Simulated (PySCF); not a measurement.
Gas-phase reaction: B2H6 + 4 NH = 2 HBNH + 2 NH3

Method: PySCF energies plus ideal-gas RRHO corrections (1 bar). † marks an energy on the PBE0/def2-TZVP geometry and frequencies; other levels use their own. CCSD(T) freezes the core. 6-31G* has spherical d functions here. Open shells (unrestricted): NH (multiplicity 3); the rest are closed-shell singlets. HBNH: computed as isolated molecules; such fragments, hydroxides, amides, oligomers or adducts are transient or little studied in the gas. CCSD(T) isn't extrapolated to the basis-set limit.

```
level                ΔH°(298 K), kJ
-------------------  --------------
BLYP/def2-TZVP†                   ?
CCSD(T)/def2-TZVPP†               ?
HF/6-31G*                      -726
HF/def2-TZVP†                     ?
PBE/def2-SVP                  -1492
PBE0/def2-SVP†                -1399
PBE0/def2-TZVP                    ?
r2SCAN/def2-TZVP†             -1377
LDA/def2-TZVP†                -1730
```

Problem. What belongs in the gaps?

Solution. 
- BLYP/def2-TZVP†, ΔH°(298 K), kJ: -1465
- CCSD(T)/def2-TZVPP†, ΔH°(298 K), kJ: -1391
- HF/def2-TZVP†, ΔH°(298 K), kJ: -797
- PBE0/def2-TZVP, ΔH°(298 K), kJ: -1392
